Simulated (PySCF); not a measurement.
Gas-phase reaction: AlH3.NH3 + AlH = NH + 2 AlH3

Computed with PySCF and rigid-rotor harmonic-oscillator thermochemistry at 1 bar. † marks an energy on the PBE0/def2-TZVP geometry and frequencies. MP2 and CCSD(T) freeze the core. Open shells (unrestricted): NH (multiplicity 3); the rest are closed-shell singlets. Adducts (AlH3.NH3) have no counterpoise correction, and HF, PBE, BLYP, B3LYP and PBE0 lack dispersion. AlH3.NH3, AlH3: computed as isolated molecules; such fragments, hydroxides, amides, oligomers or adducts are transient or little studied in the gas. MP2 isn't extrapolated to the basis-set limit. CCSD(T) isn't extrapolated to the basis-set limit.

CCSD(T)/def2-SVP† gives ΔH°(298 K) = 376 kJ.

Task: What do M06-2X/def2-TZVP†, MP2/def2-TZVPP†, HF/def2-TZVP† give?

Result: M06-2X/def2-TZVP†: 409 kJ; MP2/def2-TZVPP†: 401 kJ; HF/def2-TZVP†: 207 kJ. For scale, ΔH°(298 K) is 376 kJ at this level, 397 kJ at ωB97M-V/def2-TZVP†, and runs from 200 to 499 kJ over the 20 levels computed.
